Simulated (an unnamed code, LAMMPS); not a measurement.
# Forces and charges in liquid (K,Li)F at 1200 K (102 atoms), part 2 of 2

Wanted: forces, charges and levels of liquid (K,Li)F at 1200 K (102 atoms).

unnamed code; Kohn-Sham DFT, PBE, PAW (set soft_2), plane waves.

The cell: 18 K, 33 Li and 51 F. The starting topology of bonds comes from the classical model. The ion parameters were fitted for water, not for melts. The Brillouin zone is sampled at Γ only, in a cell whose shortest periodic width is 12 Å.

So far: The structure; How the cell was made; Plane-wave single point.

## Step 3: Plane-wave single point (continued)

Electrostatic potential energy in the ac plane at fractional y = 0.028, with atoms of K and Li and F within 0.2 Å of it. With pseudopotentials it is smooth inside the atoms' cores, unlike the true potential.

Ten even steps from '0' (-36 eV) to '9' (8 eV), each cell a mean:
```
99999997312689985236899874247999999
99999998656899887557889862037899999
99999999989983258888899886568999999
99999999999960028998899998889999999
99999999999986579988888899999999999
88888899886678999875346889999999999
86434788863247898740003789999999999
72000478875468898740003789999857998
73000478998889998875457899999625999
87545789999999999888888999999989999
99888899999888999998899999999899999
99999999987656889999899999988789999
99999999885102688988888999998889998
89999999986213689987435899999999987
99999646998767899986213799999999999
99997000699989999998667899999999999
99999424899999999999989999999999999
99999999999999999999999999999999999
78988778999999999999999999999999997
02885237899657999999999999999999960
04885347996001899999997799999999971
89998888998325999999930059999999999
99999998888999999889941169999999999
99999998645799987668998898888999999
```
Columns run along a (12.5 Å; values clipped at the 3rd and 97th percentile), rows up along c (12.5 Å). Atoms in or near the plane, at fractional coordinates: K at (0.09, 0.66), K at (0.58, 0.70), Li at (0.27, 0.97), Li at (0.60, 0.40), Li at (0.75, 0.94), F at (0.34, 0.13), F at (0.00, 0.16), F at (0.64, 0.08), F at (0.40, 0.85), F at (0.18, 0.34).

Mean intrinsic-atomic-orbital charges: F -0.82, K +0.87, Li +0.80 e. The largest share in the top eV of filled states is F p (99 % of the projected weight), and in the lowest eV of empty states K s (54 % of the projected weight).

## Step 4: Local order

These statistics describe the geometry on which the runs were made.

Density 1.63 g/cm³, 18.98 Å³ an atom.

Pair distribution functions g(r), in bins of 0.2 Å:

```
r (Å)  total   F-F  F-Li   F-K  Li-Li  Li-K   K-K
 1.80   0.17  0.00  0.52  0.00   0.00  0.00  0.00
 2.00   2.15  0.00  6.63  0.00   0.00  0.00  0.00
 2.20   1.35  0.00  4.10  0.00   0.27  0.00  0.00
 2.40   0.56  0.00  1.36  0.55   0.23  0.00  0.00
 2.60   0.77  0.25  0.76  2.39   0.41  0.00  0.00
 2.80   1.17  0.74  0.17  3.75   2.30  0.17  0.00
 3.00   1.08  1.37  0.51  1.77   1.24  1.16  0.00
 3.20   1.29  1.96  0.45  0.91   3.05  1.38  0.46
 3.40   1.05  1.90  0.28  0.73   1.37  1.79  0.41
 3.60   0.99  1.79  0.42  0.46   1.21  1.39  1.10
 3.80   0.94  1.32  0.61  0.48   1.18  1.59  1.01
 4.00   0.92  0.89  0.69  0.72   1.15  1.37  2.39
 4.20   0.89  0.61  1.01  0.67   0.47  1.39  2.67
 4.40   1.00  1.17  1.04  0.83   0.66  1.27  0.50
 4.60   1.01  0.68  1.25  1.14   0.67  1.17  1.12
 4.80   1.05  0.87  1.44  1.02   0.61  0.85  0.83
 5.00   1.02  0.59  1.33  1.51   0.51  0.88  0.58
 5.20   1.07  1.03  1.27  1.02   0.63  1.01  1.42
 5.40   0.99  0.75  1.23  1.03   1.01  0.67  1.14
 5.60   0.94  1.00  1.04  0.96   0.77  0.70  0.75
 5.80   0.91  0.91  0.84  1.05   0.96  0.84  0.85
 6.00   1.01  1.10  0.77  1.24   1.33  1.01  0.53
```

Bonds by pair of elements; cutoffs follow the first minimum of g(r), held within bounds set by covalent radii, and pairs that aren't listed don't count as bonded:

```
pair A-B  cutoff (Å)  bonds  mean length (Å)  spread (Å)  shortest (Å)  B about A  A about B
    F-Li        2.46    122             2.12       0.142          1.87       2.39       3.70
     F-K        3.27     87             2.82       0.204          2.47       1.71       4.83
```

The cutoffs for F-Li and F-K fall short of the minimum of g(r), so counts run low and odd coordinations can be artefacts.

How many atoms have how many bonded neighbours:

```
element  mean  2   3   4   5  6
      F  4.10  1   9  26  14  1
      K  4.83  0   2   5   5  6
     Li  3.70  1  11  18   3  0
```

Bond angles (no mean is given where the spread exceeds 20°):

```
  angle  count  mean (°)  spread (°)
  F-K-F    176         -           -
 K-F-Li    175         -           -
 F-Li-F    172         -           -
Li-F-Li    111         -           -
  K-F-K     53         -           -
```

Bond length by coordination (bonds to H left out):

```
element  coordination  atoms  mean bond length (Å)
      F             2      1                  2.65
      F             3      9                  2.37
      F             4     26                  2.40
      F             5     14                  2.46
      F             6      1                  2.35
      K             3      2                  2.77
      K             4      5                  2.89
      K             5      5                  2.80
      K             6      6                  2.81
     Li             2      1                  1.94
     Li             3     11                  2.10
     Li             4     18                  2.13
     Li             5      3                   2.2
```

For some of the pairs, g(r) has its first main peak near 2.1 Å (F-Li) and 2.8 Å (F-K).

The surroundings of F64, which bears the longest force, nearest first, numbered as they follow in the input and with coordinates relative to it.

```
atom      x      y      z  distance (Å)  bonds  intrinsic-atomic-orbital charge (e)     Fx     Fy  Fz (eV/Å)
 F64   0.00   0.00   0.00          0.00      3                                -0.81  -0.08   0.51      -1.43
Li44   1.27  -0.01  -1.77          2.18      4                                 0.79   0.15  -0.47       0.26
Li21  -1.74   0.35  -1.40          2.26      3                                 0.80   0.01   0.67       0.52
Li34   1.19   2.15  -0.59          2.52      2                                 0.82  -0.66  -0.59       0.39
Li19  -1.45   1.99   1.15          2.72      3                                 0.81   0.27  -0.22      -0.08
  K7   0.93  -2.59  -0.04          2.75      6                                 0.86   0.20   0.36       0.40
 F83   0.16   1.40  -2.79          3.13      3                                -0.82   0.64  -0.28       0.20
 F56   0.32   3.01   0.97          3.18      5                                -0.82   0.29   0.43      -0.53
F100   1.36  -1.35   2.75          3.35      3                                -0.81   0.21  -0.51       0.70
 F52   2.70   1.42  -1.47          3.38      4                                -0.81  -0.29   0.23       0.19
 F82  -2.23   2.48  -0.62          3.39      3                                -0.84   0.18  -0.08       0.22
```

The column of bonds counts only the pairs F-Li within 2.46 Å, F-K within 3.27 Å; other neighbours, such as metal atoms beside each other in a compound, aren't counted, and periodic images can show an atom twice.

## Step 5: What came out

| Property | Result |
| --- | --- |
| free energy per atom | -742.9875 eV/atom |
| pressure | -4.772 GPa |
| r.m.s. force component | 0.4026 eV/Å |
| gap (highest filled to lowest empty level) | 3.78 eV |
| wall time of the 1 DFT run | 18 s |

**Reading.** Between filled and empty levels lie 3.78 eV (at Γ alone); a semilocal functional tends to put such gaps too low. In a disordered cell it changes from sample to sample and from frame to frame.

Caveats: The force components of 0.40 eV/Å r.m.s. come partly from thermal motion and partly from the difference between the classical potential and DFT. The pressure of -4.8 GPa is that of one thermal frame, in which the classical model's bond lengths enter as well as the volume, without the kinetic term.

Measured cost of this study's runs, whether or not they are used above (K6Li11F17, 102 atoms), on shared hosts:

| program | run | level | k-mesh | cutoff | hardware | wall time |
| --- | --- | --- | --- | --- | --- | --- |
| unnamed code | SCF and DOS | PBE | 1×1×1 | 420 eV | 8 threads of Arm Neoverse V2 | 18 s |

[Logs are printed without paths, hosts, clocks, repeated set-up lines and the standing remarks that a program may print on its own settings, such as how far it seeks lower states.]

[Hosts, paths, dates, database ids (printed as entryN), source tags and the programs' standing remarks are cut or masked in the printed files.]
